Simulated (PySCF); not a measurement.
Gas-phase reaction: 2 ZrOCl₂ + O₂ + 4 H ⇌ 2 ZrCl₂(OH)₂

Energies from PySCF, thermal terms from the rigid-rotor harmonic-oscillator model, ideal gas at 1 bar. † marks an energy on the PBE0/def2-TZVP geometry and frequencies. MP2 and CCSD(T) freeze the core. Open shells (unrestricted): O₂ (multiplicity 3), H (multiplicity 2); the rest are closed-shell singlets. Zr: scalar-relativistic def2 core potential, no spin-orbit coupling. ZrOCl₂, ZrCl₂(OH)₂: computed as isolated molecules; such fragments, hydroxides, amides, oligomers or adducts are transient or little studied in the gas. MP2 isn't extrapolated to the basis-set limit. CCSD(T) isn't extrapolated to the basis-set limit.

```tsv
level	ΔH°(298 K), kJ
BLYP/def2-TZVP†	-1790
CCSD(T)/def2-TZVPP†	-1885
M06-2X/def2-TZVP†	-1906
MP2/def2-TZVPP†	?
PBE/def2-TZVP†	?
PBE0/def2-QZVP†	?
PBE0/def2-SVP†	-1844
ωB97M-V/def2-TZVP†	?
```

Task: Fill in the missing entries.

Result: 
- MP2/def2-TZVPP†, ΔH°(298 K), kJ: -1818
- PBE/def2-TZVP†, ΔH°(298 K), kJ: -1776
- PBE0/def2-QZVP†, ΔH°(298 K), kJ: -1843
- ωB97M-V/def2-TZVP†, ΔH°(298 K), kJ: -1900
